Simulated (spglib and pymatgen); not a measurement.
# CoF4 in I4/mcm

Space group I4/mcm (No. 140); a = 5.396 Å, b = 5.396 Å, c = 9.736 Å, α = 90.00°, β = 90.00°, γ = 90.00°

```tsv
atom	site	symmetry	x	y	z
Co	4d	m.mm	0.0000	0.5000	0.0000
F	16l	..m	0.1604	0.3396	0.1226
```

In the conventional cell, repeated periodically, the F atom at (0.1604, 0.3396, 0.1226) of the first cell is removed; no atom relaxes.

Question: What space group results, and how do the sites split?

Answer: Monoclinic, point group m (order 2, from 16), Pearson symbol mS38. Sites in one of the equivalent settings:

Space group Cm (No. 8); a = b = 7.631 Å, c = 9.736 Å, α = β = γ = 90.00°

```json
[
 {"atom": "Co", "site": "2a", "symmetry": "m", "x": "0.0000", "y": "0.5000", "z": "0.0000"},
 {"atom": "Co", "site": "2a", "symmetry": "m", "x": "0.0000", "y": "0.0000", "z": "0.0000"},
 {"atom": "F", "site": "4b", "symmetry": "1", "x": "0.0000", "y": "0.3396", "z": "0.1226"},
 {"atom": "F", "site": "4b", "symmetry": "1", "x": "0.0000", "y": "0.1604", "z": "0.3774"},
 {"atom": "F", "site": "2a", "symmetry": "m", "x": "0.3396", "y": "0.0000", "z": "0.3774"},
 {"atom": "F", "site": "2a", "symmetry": "m", "x": "0.3396", "y": "0.5000", "z": "0.1226"},
 {"atom": "F", "site": "2a", "symmetry": "m", "x": "0.1604", "y": "0.5000", "z": "0.3774"},
 {"atom": "Co", "site": "2a", "symmetry": "m", "x": "0.5000", "y": "0.5000", "z": "0.5000"},
 {"atom": "Co", "site": "2a", "symmetry": "m", "x": "0.0000", "y": "0.5000", "z": "0.5000"},
 {"atom": "F", "site": "4b", "symmetry": "1", "x": "0.0000", "y": "0.1604", "z": "0.6226"},
 {"atom": "F", "site": "4b", "symmetry": "1", "x": "0.0000", "y": "0.3396", "z": "0.8774"},
 {"atom": "F", "site": "2a", "symmetry": "m", "x": "0.1604", "y": "0.5000", "z": "0.6226"},
 {"atom": "F", "site": "2a", "symmetry": "m", "x": "0.3396", "y": "0.5000", "z": "0.8774"},
 {"atom": "F", "site": "2a", "symmetry": "m", "x": "0.3396", "y": "0.0000", "z": "0.6226"},
 {"atom": "F", "site": "2a", "symmetry": "m", "x": "0.1604", "y": "0.0000", "z": "0.8774"}
]
```

Structure: Materials Project mp-1397055, relaxed with DFT. (spglib and pymatgen; tolerance 0.01 Å.)
